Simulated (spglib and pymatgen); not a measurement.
Space group P2₁/c (No. 14); a = 4.5996 Å, b = 13.6844 Å, c = 5.4864 Å, α = γ = 90.00°, β = 90.95°

```tsv
atom	site	symmetry	x	y	z
V	4e	1	0.3209	0.3393	0.3338
Te	4e	1	0.0383	0.6100	0.1431
O	4e	1	0.1681	0.4520	0.1327
O	4e	1	0.2461	0.0822	0.1254
O	4e	1	0.6808	0.3342	0.3189
O	4e	1	0.1867	0.2768	0.0169
```

**Question.** Which reflections appear in the electron diffraction pattern down [211]?

**Answer.** one of each Friedel pair, out to 0.77 1/Å (kinematic intensities, thin crystal, no double diffraction; above 0.5 % of the strongest):

| hkl | g (1/Å) | d (Å) | I (%) |
|---|---|---|---|
| 0 1 -1 | 0.196 | 5.092 | 14 |
| 1 -2 0 | 0.262 | 3.817 | 16 |
| 1 -1 -1 | 0.291 | 3.439 | 100 |
| 1 -3 1 | 0.360 | 2.775 | 2.3 |
| 1 0 -2 | 0.421 | 2.373 | 14 |
| 2 -3 -1 | 0.517 | 1.932 | 5.7 |
| 1 -4 2 | 0.518 | 1.931 | 1.7 |
| 2 -4 0 | 0.524 | 1.908 | 15 |
| 2 -2 -2 | 0.582 | 1.720 | 0.7 |
| 0 3 -3 | 0.589 | 1.697 | 12 |
| 1 1 -3 | 0.590 | 1.696 | 24 |
| 2 -5 1 | 0.599 | 1.670 | 4.3 |
| 1 -5 3 | 0.696 | 1.438 | 9.5 |
| 2 -1 -3 | 0.697 | 1.435 | 12 |
| 2 -6 2 | 0.721 | 1.387 | 7.1 |
| 3 -5 -1 | 0.767 | 1.304 | 40 |

The structure is the DFT-relaxed one (GGA, GGA+U or r2SCAN) of Materials Project entry mp-559505. (spglib and pymatgen; tolerance 0.01 Å.)
